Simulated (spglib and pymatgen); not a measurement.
## KRb2ScBr6 in Fm-3m

Space group Fm-3m (No. 225); a = 11.5964 Å, b = 11.5964 Å, c = 11.5964 Å, α = 90.00°, β = 90.00°, γ = 90.00°

```tsv
atom	site	symmetry	x	y	z
K	4b	m-3m	0.5000	0.5000	0.5000
Rb	8c	-43m	0.2500	0.2500	0.2500
Sc	4a	m-3m	0.0000	0.0000	0.0000
Br	24e	4m.m	0.0000	0.0000	0.2294
```

Problem. What layers does a cut along (001) meet, and what is the surface unit cell?

Solution. Surface mesh 8.200 Å × 8.200 Å, angle 90.0°, area 67.24 Å². The stacking repeats (up to a lateral shift) every 5.798 Å. Layers (atoms within 0.1 Å grouped), per mesh:

```
layer  height (Å)     atoms  formal charge  gap to next (Å)
-----  ----------  --------  -------------  ---------------
1            0.00        Br             -1             0.24
2            0.24       Rb2             +2             0.24
3            0.48        Br             -1             2.66
4            3.14  Br4 K Sc              0             2.66
```

With formal charges K +1, Rb +1, Sc +3, Br -1: the layers are charged, but a repeat unit that starts at layer 1 has no dipole, Tasker type II (non-polar for that cut).

Coordinates from mp-1114120 of the Materials Project (computed, not measured). Analysis: spglib and pymatgen, 0.01 Å.
